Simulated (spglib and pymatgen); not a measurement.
Film: YWC2, Pnma (No. 62), a = 5.7225 Å, b = 3.3821 Å, c = 10.7797 Å, α = β = γ = 90.00°.

Substrate: GaAs, F-43m (No. 216), a = b = c = 5.7502 Å, α = β = γ = 90.00°; face (110).

Question: Find a small coincidence cell for low-index faces of YWC2 on GaAs (110), and its misfit.

Answer: One answer among several that fit: lattice matching after Zur and McGill, cells up to 250 Å², about 3 % in length and 1 % in angle, strain as put on the film; geometry alone, chemistry at the interface ignored.

```tsv
film face	film meshes	substrate meshes	area (Å²)	side 1 (Å)	side 2 (Å)	angle (°)	strain 1 (%)	strain 2 (%)
(100)	6	9	210.4	9.96	21.13	90.0	-1.8	-2.0
(010)	3	8	187.0	5.75	32.53	90.0	+0.5	+0.6
(001)	6	5	116.9	9.96	12.20	74.2	-1.8	+2.2
(110)	none	–	–	–	–	–	–	–
```

GaAs: Coordinates from mp-2534 of the Materials Project (computed, not measured).

Structure: Materials Project mp-1189574, relaxed with DFT. Worked out with spglib and pymatgen to 0.01 Å.
